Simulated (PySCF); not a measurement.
Gas-phase reaction: HOI + H2O → HI + H2O2

Computed with PySCF and rigid-rotor harmonic-oscillator thermochemistry at 1 bar. † marks an energy on the PBE0/def2-TZVP geometry and frequencies; other levels use their own. CCSD(T) freezes the core. All species are closed-shell singlets. B3LYP is the form with VWN-RPA correlation. I: scalar-relativistic def2 core potential, no spin-orbit coupling. CCSD(T) isn't extrapolated to the basis-set limit.

CCSD(T)/def2-SVP† gives ΔH°(298 K) = 142 kJ.

Question: What do LDA/def2-TZVP†, PBE/def2-SVP, B3LYP/def2-TZVP† give?

Answer: LDA/def2-TZVP†: 169 kJ; PBE/def2-SVP: 135 kJ; B3LYP/def2-TZVP†: 175 kJ. For scale, ΔH°(298 K) is 142 kJ at this level, 175 kJ at ωB97M-V/def2-TZVP†, and runs from 101 to 194 kJ over the 18 levels computed.
